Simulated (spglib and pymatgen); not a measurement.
Rb(BH)6: one structure

An unreduced description of a crystal follows.

```
Rb(BH)6
1.0
   -5.15277    16.76894    -6.88157
   -7.25963     9.42187    -6.00652
    4.08748     3.50967     5.49170
B H Rb
12 12 2
Direct
  0.61446   0.49406   0.30584
  0.18738   0.08392   0.46862
  0.24864   0.12418   0.57014
  0.08586   0.28696   0.99722
  0.65878   0.87682   0.16000
  0.82156   0.55126   0.83444
  0.45168   0.81962   0.63140
  0.02460   0.24670   0.89570
  0.92308   0.61252   0.99722
  0.35016   0.75836   0.46862
  0.51294   0.59558   0.57014
  0.76030   0.77530   0.89570
  0.04847   0.36174   0.18576
  0.50131   0.45606   0.28008
  0.77785   0.17952   0.45638
  0.95415   0.00322   0.00354
  0.22477   0.00914   0.28008
  0.77193   0.91482   0.18576
  0.31909   0.36766   0.46230
  0.59563   0.81458   0.90922
  0.32501   0.08520   0.45638
  0.67761   0.55630   0.55662
  0.49539   0.19136   0.00946
  0.94823   0.28568   0.00946
  0.88662   0.18544   0.73292
  0.38662   0.18544   0.73292
```

### Question
Reduce this cell to its standard setting and name the space group.

### Answer
Cubic, point group m-3, Pearson symbol cF104; the primitive cell holds 26 atoms. Sites, in one of the equivalent choices of origin:

Space group Fm-3 (No. 202); a = b = c = 10.8797 Å, α = β = γ = 90.00°

| atom | site | symmetry | x | y | z |
|---|---|---|---|---|---|
| Rb | 8c | 23. | 0.2500 | 0.2500 | 0.2500 |
| B | 48h | m.. | 0.0000 | 0.1321 | 0.0814 |
| H | 48h | m.. | 0.0000 | 0.2264 | 0.1383 |

The structure is the DFT-relaxed one (GGA, GGA+U or r2SCAN) of Materials Project entry mp-24123. Analysis: spglib and pymatgen, 0.01 Å.
